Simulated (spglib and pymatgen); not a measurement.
# Ho2CdCu2 structure problem

Space group P4/mbm (No. 127); a = b = 7.4303 Å, c = 3.6986 Å, α = β = γ = 90.00°

```json
[
 {"atom": "Ho", "site": "4h", "symmetry": "m.2m", "x": "0.1746", "y": "0.3254", "z": "0.5000"},
 {"atom": "Cd", "site": "2a", "symmetry": "4/m..", "x": "0.0000", "y": "0.0000", "z": "0.0000"},
 {"atom": "Cu", "site": "4g", "symmetry": "m.2m", "x": "0.3799", "y": "0.1201", "z": "0.0000"}
]
```

List the spots of the zero-order Laue zone for the beam along [112].

one of each Friedel pair, out to 0.76 1/Å (kinematic intensities, thin crystal, no double diffraction; above 0.5 % of the strongest):

```tsv
hkl	g (1/Å)	d (Å)	I (%)
1 -1 0	0.190	5.254	1.4
1 1 -1	0.331	3.024	15
2 -2 0	0.381	2.627	54
2 0 -1	0.382	2.621	100
0 2 -1	0.382	2.621	100
3 -1 -1	0.504	1.983	2.3
1 -3 1	0.504	1.983	2.3
3 -3 0	0.571	1.751	30
4 -2 -1	0.660	1.516	1.4
2 -4 1	0.660	1.516	1.4
2 2 -2	0.661	1.512	22
3 1 -2	0.688	1.453	43
1 3 -2	0.688	1.453	43
4 -4 0	0.761	1.314	30
4 0 -2	0.763	1.311	5.2
0 4 -2	0.763	1.311	5.2
```

The structure is the DFT-relaxed one (GGA, GGA+U or r2SCAN) of Materials Project entry mp-1205581. By spglib and pymatgen, symprec 0.01 Å.
